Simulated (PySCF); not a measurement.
Gas-phase reaction: 2 SiH3 + Si = c-Si3H6

Energies from PySCF, thermal terms from the rigid-rotor harmonic-oscillator model, ideal gas at 1 bar. † marks an energy on the PBE0/def2-TZVP geometry and frequencies. CCSD(T) freezes the core. Open shells (unrestricted): SiH3 (multiplicity 2), Si (multiplicity 3, electronic degeneracy 9); the rest are closed-shell singlets. Spin-orbit splitting is ignored; it lowers the true energy and changes the entropy of Si. c-Si3H6: computed as isolated molecules; such fragments, hydroxides, amides, oligomers or adducts are transient or little studied in the gas. CCSD(T) isn't extrapolated to the basis-set limit; its ΔH°(298 K) is -514.9 kJ in def2-SVP and -558.6 kJ in def2-TZVPP. The harmonic model lacks anharmonicity and excited electronic states, which grow with temperature; levels with a mode under 35 cm⁻¹ are left out.

```json
[
 {"level": "BLYP/def2-TZVP†", "ΔE electronic, kJ": "-539", "ΔH°(298 K), kJ": "-529", "ΔS°(298 K), J/K": "-295", "ΔG°(800 K), kJ": "-296"},
 {"level": "CCSD(T)/def2-SVP†", "ΔE electronic, kJ": "-525", "ΔH°(298 K), kJ": "-515", "ΔS°(298 K), J/K": "-295", "ΔG°(800 K), kJ": "-282"},
 {"level": "HF/def2-TZVP†", "ΔE electronic, kJ": "-367", "ΔH°(298 K), kJ": "-357", "ΔS°(298 K), J/K": "-295", "ΔG°(800 K), kJ": "-124"},
 {"level": "M06-2X/def2-TZVP†", "ΔE electronic, kJ": "-581", "ΔH°(298 K), kJ": "-570", "ΔS°(298 K), J/K": "-295", "ΔG°(800 K), kJ": "-338"},
 {"level": "PBE/def2-TZVP†", "ΔE electronic, kJ": "-605", "ΔH°(298 K), kJ": "-595", "ΔS°(298 K), J/K": "-295", "ΔG°(800 K), kJ": "-362"},
 {"level": "ωB97X-V/def2-TZVP†", "ΔE electronic, kJ": "-622", "ΔH°(298 K), kJ": "-611", "ΔS°(298 K), J/K": "-295", "ΔG°(800 K), kJ": "-379"}
]
```
ΔH° is lowest at ωB97X-V/def2-TZVP† and highest at HF/def2-TZVP†. No reference value is set beside these.
